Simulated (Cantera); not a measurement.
Cantera with NASA thermochemical tables; ideal gases at 1 bar, condensed phases pure. Values are per mole of reaction as written; species without (g) are pure solids or liquids, kept so even where they would boil at 1 bar.

**Question.** Between 748 and 873 K, where is each reaction favourable under standard conditions?
- 2 H(g) + 4 KF + H2O2(g) → 4 HF(g) + 2 K2O

**Answer.** 
- 2 H(g) + 4 KF + H2O2(g) → 4 HF(g) + 2 K2O: ΔG° is 43 kJ at 748 K and 23 kJ at 873 K; it stays positive (K < 1). ΔH° is 159 kJ and ΔS° 156 J/K at 873 K.
